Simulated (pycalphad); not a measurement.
An equivalent pycalphad script:

```python
from pycalphad import Database, equilibrium, calculate, variables as v
import numpy as np
db = Database('COST507.tdb')
comps = ['AL', 'SN', 'VA']
phases = ['BCT_A5', 'FCC_A1', 'LIQUID']
eq = equilibrium(db, comps, phases, {v.X('SN'): 0.0451, v.T: np.arange(1100, 349, -20), v.P: 101325, v.N: 1}, output=['HM', 'SM'])
```

CALPHAD calculation (pycalphad, COST 507 light-alloy database (1999)), 1 atm. The data set is of 1999 and partly superseded. Phase fractions are per mole of atoms.

Results at three of the temperatures:

```
T = 660.00 K, P = 101325 Pa, N = 1 mol of atoms
G = -23690 J/mol, H = 10151 J/mol, S = 51.27 J/(mol K)  (SER reference)
chemical potentials (J/mol): Al -22869, Sn -41078
phase             fraction      x(Al)      x(Sn)
FCC_A1              0.9501     0.9996    0.00045
LIQUID              0.0499     0.1039     0.8961
```

```
T = 620.00 K, P = 101325 Pa, N = 1 mol of atoms
G = -21676 J/mol, H = 8961 J/mol, S = 49.41 J/(mol K)  (SER reference)
chemical potentials (J/mol): Al -20932, Sn -37426
phase             fraction      x(Al)      x(Sn)
FCC_A1              0.9517     0.9997   0.000275
LIQUID              0.0483     0.0718     0.9282
```

```
T = 520.00 K, P = 101325 Pa, N = 1 mol of atoms
G = -16980 J/mol, H = 6114 J/mol, S = 44.41 J/(mol K)  (SER reference)
chemical potentials (J/mol): Al -16420, Sn -28821
phase             fraction      x(Al)      x(Sn)
FCC_A1              0.9538     0.9999   5.58e-05
LIQUID              0.0462     0.0245     0.9755
```

Changes of the phase set, refined by bisection:

```json
[
 {"T (K)": "908.6", "phases above": "liquid", "phases below": "fcc + liquid"},
 {"T (K)": "502.4", "phases above": "fcc + liquid", "phases below": "bct (Sn) + fcc"}
]
```

FCC_A1 is fcc.
